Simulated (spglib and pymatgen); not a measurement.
Space group Pnma (No. 62); a = 5.986 Å, b = 3.662 Å, c = 7.151 Å, α = β = γ = 90.00°

```
atom  site  symmetry       x       y       z
----  ----  --------  ------  ------  ------
Hg      4c       .m.  0.2436  0.7500  0.1111
F       4c       .m.  0.1416  0.7500  0.4227
F       4c       .m.  0.4817  0.2500  0.3340
```

### Question
List the strongest reflections for neutron radiation (λ = 1.5401 Å).

### Answer
Simulated powder pattern, neutron, λ = 1.5401 Å (kinematic, ideal powder, no thermal factors, coherent scattering alone; the 30 strongest lines at most, above 1 %, up to 2θ = 90°):

```
2θ (°)  d (Å)  I/Imax (%)    hkl
------  -----  ----------  -----
27.33   3.259          20  (011)
29.06   3.070          36  (102)
29.82   2.993          17  (200)
31.21   2.863          34  (111)
38.21   2.352          34  (112)
38.81   2.317          19  (210)
40.89   2.205         100  (211)
45.34   1.998          63  (013)
47.95   1.895          24  (113)
49.74   1.831          57  (020)
51.03   1.788          27  (004)
52.46   1.742          47  (302)
53.81   1.702          42  (311)
55.22   1.662          49  (213)
58.64   1.573          21  (122)
60.23   1.535          13  (204)
72.62   1.300          15  (115)
74.03   1.279          31  (024)
75.19   1.262          56  (322)
75.96   1.251          16  (314)
78.50   1.217          14  (215)
81.79   1.176          18  (224)
82.41   1.169          14  (106)
83.30   1.159          15  (420)
84.30   1.148          15  (404)
85.42   1.135          19  (502)
86.50   1.124          47  (511)
87.22   1.116          33  (231)
88.06   1.108          39  (315)
88.12   1.107          15  (206)
```

The structure is the DFT-relaxed one (GGA, GGA+U or r2SCAN) of Materials Project entry mp-1102332. Analysis: spglib and pymatgen, 0.01 Å.
